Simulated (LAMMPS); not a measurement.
An MD run on a free spherical particle of Fe (bcc), 40 Å across, 2891 atoms, heated at 2.7e+12 K/s.

Method: classical MD, pair style eam/fs, file Fe_mm.eam.fs; code LAMMPS.

```
Item                                                                                           Value
--------------------------------------------------------------------  ------------------------------
melting temperature on heating                                          about 1600 K (steps of 54 K)
largest step of potential energy beyond the harmonic rise                              0.057 eV/atom
first temperature step at which 5 % of the atoms have moved over 2 Å                          1304 K
energy above the crystal at 0 K                                                        0.204 eV/atom
cost                                                                  around 30 core-minutes (rough)
```

Potential: file Fe_mm.eam.fs of the LAMMPS distribution; its header cites Mendelev, Han, Srolovitz, Ackland, Sun and Asta, Phil Mag A, 83, 3977-3994 (2003).

Caution: in nature this polymorph isn't the stable one over the whole range of temperature at this pressure, and short runs keep a crystal in its starting form.

```csv
T (K),potential energy (eV/atom)
543.3,-3.8431
597.6,-3.8352
652.0,-3.8270
706.3,-3.8190
760.6,-3.8107
815.0,-3.8023
869.3,-3.7935
923.6,-3.7841
977.9,-3.7761
1032,-3.7668
1087,-3.7568
1141,-3.7472
1195,-3.7369
1250,-3.7256
1304,-3.7142
1358,-3.6986
1413,-3.6855
1467,-3.6696
1521,-3.6471
1576,-3.6025
1630,-3.5386
1684,-3.5261
1739,-3.5138
```
